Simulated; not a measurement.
# Adsorbates on Al(111) at a quarter monolayer

Which adsorbates raise and which lower the work function of Al(111), and does electronegativity tell?

Set-up. Plane waves with PAW datasets (the program's set soft_2), PBE; unreconstructed slabs of 4 layers at the tabulated experimental lattice constant with the lower two held, one adsorbate in a 2×2 cell relaxed from the site named, 6×6 k-points (12×12 for the clean 1×1 cell), 18 Å of vacuum, dipole correction. The dipole per adsorbate is the change of the cell's dipole; electronegativities are Pauling's.

What came out:

| system | starting site | electronegativity, adsorbate less metal | clean (eV) | covered (eV) | change (eV) | dipole per adsorbate (D) |
| --- | --- | --- | --- | --- | --- | --- |
| Cs/Al(111) | fcc | −0.82 | 4.02 | 1.89 | −2.13 | +1.61 |
| K/Al(111) | fcc | −0.79 | 4.02 | 1.98 | −2.04 | +1.54 |
| Na/Al(111) | fcc | −0.68 | 4.02 | 2.03 | −1.99 | +1.51 |
| Ba/Al(111) | fcc | −0.72 | 4.02 | 2.16 | −1.86 | +1.37 |
| Li/Al(111) | fcc | −0.63 | 4.02 | 2.21 | −1.81 | +1.41 |
| La/Al(111) | fcc | −0.51 | 4.02 | 2.38 | −1.64 | +1.19 |
| Y/Al(111) | fcc | −0.39 | 4.02 | 2.65 | −1.37 | +1.00 |
| Mg/Al(111) | fcc | −0.30 | 4.02 | 3.42 | −0.60 | +0.43 |
| H/Al(111) | fcc | +0.59 | 4.02 | 3.94 | −0.08 | +0.09 |
| O/Al(111) | fcc | +1.83 | 4.02 | 3.95 | −0.07 | +0.01 |
| Se/Al(111) | fcc | +0.94 | 4.02 | 4.41 | +0.39 | −0.28 |
| N/Al(111) | fcc | +1.43 | 4.02 | 4.42 | +0.40 | −0.41 |
| Cl/Al(111) | fcc | +1.55 | 4.02 | 4.56 | +0.54 | −0.44 |
| Si/Al(111) | fcc | +0.29 | 4.02 | 4.74 | +0.72 | −0.63 |
| P/Al(111) | fcc | +0.58 | 4.02 | 4.91 | +0.89 | −0.71 |

**Reading.** The change runs from −2.13 eV (Cs/Al(111)) to +0.89 eV (P/Al(111)); falls of over 0.15 eV: 8, rises: 5, in between: 2. Over all rows it follows the electronegativity of the adsorbate loosely (correlation 0.84); among the 7 adsorbates with an electronegativity over 1.8 alone the correlation is −0.43. Of the 7 adsorbates whose electronegativity passes the metal's by 0.25 or more, 5 raise it by over 0.15 eV. A positive dipole has its positive end outwards. Worked for Cs/Al(111): +1.61 D is +0.335 e·Å, one in 28.4 Å², and the Helmholtz step −180.95 V·Å × p/A is −2.14 eV against a change of −2.13 eV; what is left is a shift on the thin slab's other side.

Caveats: In Ba/Al(111), La/Al(111) and Y/Al(111) the run itself pulled a metal atom over 0.6 Å out of the top layer, so the surface is rebuilt. One starting site was run; real layers may sit elsewhere, sink into the surface or rebuild it. Changes under about 0.15 eV are within the error of slabs this thin. The runs are without spin. The table is a selection: not every member that was run is listed.

Wall times in the study that this comes from, which may hold more runs than are used here (PBE, cutoff 420 eV):

| run | formula | atoms | k-mesh | hardware | runs | wall time |
| --- | --- | --- | --- | --- | --- | --- |
| relaxation of atoms | various | 4 to 37 | 4×4×1 to 12×12×1 | 2 threads of Arm Neoverse V1, shared host | 18 | 4.9 s to 3.7 min each |
| relaxation of atoms and DOS | various | 17 to 18 | 6×6×1 | 2 threads of Arm Neoverse V1, shared host | 10 | 43 s to 2 min each |
| relaxation of atoms | various | 4 to 37 | 4×4×1 to 12×12×1 | 2 threads of Arm Neoverse V2, shared host | 10 | 4 s to 2.1 min each |
| relaxation of atoms and DOS | various | 17 | 6×6×1 | 2 threads of Arm Neoverse V2, shared host | 4 | 35 to 49 s each |
| relaxation of atoms | various | 4 to 37 | 4×4×1 to 12×12×1 | 2 threads of Arm Neoverse N1, shared host | 8 | 8.6 s to 5.2 min each |
| relaxation of atoms and DOS | LiAl16 | 17 | 6×6×1 | 2 threads of Arm Neoverse N1, overloaded host | 1 | 4.3 min |
| relaxation of atoms | LiAl4 | 5 | 12×12×1 | 2 threads of Arm Neoverse N1, overloaded host | 1 | 1.8 min |
| relaxation of atoms | Al; LaAl36 | 4 to 37 | 4×4×1 to 12×12×1 | 2 threads of Intel Xeon Platinum 8259CL at 2.50GHz (Skylake/Cascade Lake), shared host | 2 | 8 s to 4.9 min each |
| relaxation of atoms and DOS | LaAl16 | 17 | 6×6×1 | 2 threads of Intel Xeon Platinum 8259CL at 2.50GHz (Skylake/Cascade Lake), shared host | 1 | 2.3 min |
| relaxation of atoms and DOS | Al16Se; Al16Cl | 17 | 6×6×1 | 2 threads of Arm Neoverse N1, shared host | 2 | 88 s to 2.1 min each |
